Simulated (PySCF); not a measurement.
Gas-phase reaction: 4 GeHCl₃ + 2 C₃H₄ (propyne) + HCl ⇌ 4 GeHCl + 3 CH₃CCl₃

Computed with PySCF and rigid-rotor harmonic-oscillator thermochemistry at 1 bar. † marks an energy on the PBE0/def2-TZVP geometry and frequencies; other levels use their own. MP2 and CCSD(T) freeze the core. 6-31G* has spherical d functions here. All species are closed-shell singlets. B3LYP is the form with VWN-RPA correlation. Ge: all electrons, no relativistic terms. GeHCl: computed as isolated molecules; such fragments, hydroxides, amides, oligomers or adducts are transient or little studied in the gas. MP2 isn't extrapolated to the basis-set limit; its ΔH°(298 K) is 1029.5 kJ in def2-SVP and 1053.3 kJ in def2-TZVPP. CCSD(T) isn't extrapolated to the basis-set limit; its ΔH°(298 K) is 954.9 kJ in def2-SVP and 1002.7 kJ in def2-TZVPP. The harmonic model lacks anharmonicity and excited electronic states, which grow with temperature; levels with a mode under 35 cm⁻¹ are left out. Internal rotation in CH₃CCl₃ is treated as a harmonic vibration of one conformer, which makes the entropy rough.

ΔH° and ΔS° at 298 K: B3LYP/6-31G* 794 kJ, 12 J/K; CCSD(T)/def2-TZVPP† 1003 kJ, 17 J/K; HF/6-31G* 986 kJ, 19 J/K; MP2/def2-SVP† 1030 kJ, 17 J/K; MP2/def2-TZVPP† 1053 kJ, 17 J/K.

### Question
With the heat capacities included, give log10 K (1 bar) at 500, 600, 1000, 1400, 1800 K from B3LYP/6-31G*, CCSD(T)/def2-TZVPP†, HF/6-31G*, MP2/def2-SVP†, MP2/def2-TZVPP†.

### Answer
```tsv
T (K)	B3LYP/6-31G*	CCSD(T)/def2-TZVPP†	HF/6-31G*	MP2/def2-SVP†	MP2/def2-TZVPP†
500	-82.5	-104.0	-102.2	-106.8	-109.3
600	-68.8	-86.7	-85.1	-89.0	-91.1
1000	-41.4	-52.0	-51.1	-53.4	-54.7
1400	-29.7	-37.2	-36.6	-38.2	-39.1
1800	-23.3	-29.0	-28.5	-29.8	-30.4
```
